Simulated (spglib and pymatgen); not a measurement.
## NdInPt4 in F-43m

Space group F-43m (No. 216); a = b = c = 7.661 Å, α = β = γ = 90.00°

| atom | site | symmetry | x | y | z |
|---|---|---|---|---|---|
| Nd | 4a | -43m | 0.0000 | 0.0000 | 0.0000 |
| In | 4d | -43m | 0.7500 | 0.7500 | 0.7500 |
| Pt | 16e | .3m | 0.3756 | 0.3756 | 0.3756 |

Q: Do the factor-group analysis of the Γ-point phonons.

A: Point group -43m, 6 atoms in the primitive cell, 18 modes. Γ = A1 + E + T1 + 4T2. Acoustic: T2. IR active: 3T2. Raman active: A1 + E + 3T2. Silent: T1. (Labels as in phonopy's character tables, standard setting.)

The structure is the DFT-relaxed one (GGA, GGA+U or r2SCAN) of Materials Project entry mp-1071890. (spglib and pymatgen; tolerance 0.01 Å.)
